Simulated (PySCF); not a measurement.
Gas-phase reaction: SF4 + 2 SF ⇌ 3 SF2

Method: PySCF energies plus ideal-gas RRHO corrections (1 bar). The comparison is the NASA 1993 polynomial table, which mixes measured and estimated data. † marks an energy on the PBE0/def2-TZVP geometry and frequencies. Open shells (unrestricted): SF (multiplicity 2); the rest are closed-shell singlets. Spin-orbit splitting is ignored; it lowers the true energy and changes the entropy of SF. For this reaction the table lies outside the span of B3LYP, CCSD(T), M06-2X, MP2, PBE0, r2SCAN, ωB97M-V, ωB97X-V in their largest bases here; which side is off was not settled. The table's entry may be an old estimate for SF4, SF, SF2 (not checked at source).

M06-2X/def2-TZVP† gives ΔH°(298 K) = -125.4 kJ.

**Question.** What does LDA/def2-TZVP† give, and where does the table lie?

**Answer.** LDA/def2-TZVP†: -112.4 kJ. Table: -152.7 kJ.
